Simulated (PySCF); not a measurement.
Gas-phase reaction: GeCl₄ + O → GeO + 2 Cl₂

Energies from PySCF, thermal terms from the rigid-rotor harmonic-oscillator model, ideal gas at 1 bar. † marks an energy on the PBE0/def2-TZVP geometry and frequencies; other levels use their own. CCSD(T) freezes the core. 6-31G* has spherical d functions here. Open shells (unrestricted): O (multiplicity 3, electronic degeneracy 9); the rest are closed-shell singlets. Spin-orbit splitting is ignored; it lowers the true energy and changes the entropy of O. B3LYP is the form with VWN-RPA correlation. Ge: all electrons, no relativistic terms. CCSD(T) isn't extrapolated to the basis-set limit; its ΔH°(298 K) is 300.2 kJ in def2-SVP and 266.3 kJ in def2-TZVPP. The harmonic model lacks anharmonicity and excited electronic states, which grow with temperature; levels with a mode under 35 cm⁻¹ are left out. Warning, large T1 diagnostic: GeO (CCSD(T)/def2-SVP†).

ΔH° and ΔS° at 298 K: B3LYP/6-31G* 226 kJ, 158 J/K; CCSD(T)/def2-SVP† 300 kJ, 159 J/K; HF/6-31G* 550 kJ, 162 J/K.

With the heat capacities included, give log10 K (1 bar) at 500, 1200, 1600, 2000, 2500 K from B3LYP/6-31G*, CCSD(T)/def2-SVP†, HF/6-31G*.


| T (K) | B3LYP/6-31G* | CCSD(T)/def2-SVP† | HF/6-31G* |
|---|---|---|---|
| 500 | -15.5 | -23.2 | -49.1 |
| 1200 | -2.2 | -5.4 | -16.1 |
| 1600 | 0.1 | -2.4 | -10.3 |
| 2000 | 1.4 | -0.6 | -6.9 |
| 2500 | 2.4 | 0.8 | -4.2 |
